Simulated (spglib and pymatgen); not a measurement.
A powder of PrNdAl₆ is hexagonal.

Simulated powder pattern, Cu Kα1, λ = 1.54056 Å (kinematic, ideal powder, no thermal factors, no anomalous dispersion; the 18 strongest lines at most, above 1 %, up to 2θ = 90°):

| 2θ (°) | I/Imax (%) |
|---|---|
| 15.62 | 18 |
| 24.91 | 96 |
| 27.23 | 49 |
| 31.55 | 26 |
| 37.24 | 100 |
| 39.14 | 21 |
| 42.15 | 16 |
| 46.74 | 23 |
| 48.34 | 21 |
| 51.11 | 13 |
| 56.18 | 17 |
| 58.87 | 12 |
| 62.38 | 21 |
| 69.35 | 11 |
| 69.68 | 15 |
| 70.60 | 17 |
| 76.00 | 11 |
| 89.16 | 8.3 |

Question: Assign Miller indices and find the cell.

Answer: Centring P, a = 6.5438 Å, b = 6.5438 Å, c = 4.5990 Å, α = 90.00°, β = 90.00°, γ = 120.00°. Lines: 15.62° (1 0 -1 0), 24.91° (1 0 -1 1), 27.23° (1 1 -2 0), 31.55° (2 0 -2 0), 37.24° (2 0 -2 1), 39.14° (0002), 42.15° (2 1 -3 0), 46.74° (2 1 -3 1), 48.34° (1 1 -2 2), 51.11° (2 0 -2 2), 56.18° (2 2 -4 0), 58.87° (2 1 -3 2), 62.38° (3 1 -4 1), 69.35° (4 0 -4 1), 69.68° (2 0 -2 3), 70.60° (2 2 -4 2), 76.00° (3 2 -5 1), 89.16° (3 1 -4 3). The structure behind the pattern has space group P-6m2 (No. 187); the lines alone need not fix it.

Coordinates from mp-1219721 of the Materials Project (computed, not measured). (spglib and pymatgen; tolerance 0.01 Å.)
